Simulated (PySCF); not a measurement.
C₄H₆N₂. Atoms are numbered in the order given.

```xyz
12

C      0.5467     2.1604     0.0000
N      0.8708     0.7515     0.0000
C     -0.0980    -0.0973     0.0000
C     -1.5786     0.2184     0.0000
C      0.2659    -1.5036     0.0000
N      0.5147    -2.6502     0.0000
H     -0.0555     2.4510     0.8920
H      1.4748     2.7632     0.0000
H     -0.0555     2.4510    -0.8920
H     -2.1992    -0.6952     0.0000
H     -1.8396     0.8264    -0.8918
H     -1.8396     0.8264     0.8918
```
Charge 0, spin multiplicity 1.

Geometry: PBE-D3(BJ)/def2-SVP. The structure was generated by enumeration; whether it is a known compound was not checked.

Calculation: PBE-D3(BJ)/def2-SVP in PySCF 2.14.0.

Harmonic, unscaled wavenumbers; measured fundamentals usually lie a few per cent lower.

Computed harmonic wavenumbers and intensities:
```csv
mode,ν (cm⁻¹),IR (km/mol),moving atoms (share of kinetic energy)
1,19,0.6,H 96 %
2,105,0.2,H 95 %
3,170,2.5,"N 52 %, C 38 %, H 10 %"
4,182,0.0,"N 41 %, C 38 %, H 21 %"
5,282,1.1,"C 61 %, H 34 %"
6,412,6.9,"C 45 %, N 39 %, H 16 %"
7,487,4.7,"N 44 %, C 37 %, H 19 %"
8,581,0.3,"C 69 %, H 23 %"
9,584,0.4,"C 83 %, N 12 %"
10,748,3.3,"C 48 %, N 30 %, H 23 %"
11,945,1.2,"H 54 %, C 33 %, N 13 %"
12,970,2.9,"H 60 %, C 40 %"
13,1033,0.7,"H 68 %, C 25 %"
14,1043,4.1,"C 35 %, N 34 %, H 31 %"
15,1116,16.3,"H 50 %, C 41 %, N 9 %"
16,1214,33.7,"C 72 %, H 19 %, N 9 %"
17,1318,14.9,"H 79 %, C 21 %"
18,1342,18.8,"H 89 %, C 10 %"
19,1396,12.9,"H 90 %, C 9 %"
20,1398,5.2,H 96 %
21,1408,3.5,"H 91 %, C 9 %"
22,1423,16.9,H 97 %
23,1656,43.5,"C 55 %, N 43 %"
24,2273,0.9,"C 62 %, N 38 %"
25,2917,24.1,H 97 %
26,2971,0.6,H 97 %
27,2986,16.3,"H 91 %, C 9 %"
28,3047,1.3,"H 91 %, C 9 %"
29,3064,20.0,"H 91 %, C 9 %"
30,3103,2.3,"H 91 %, C 9 %"
```
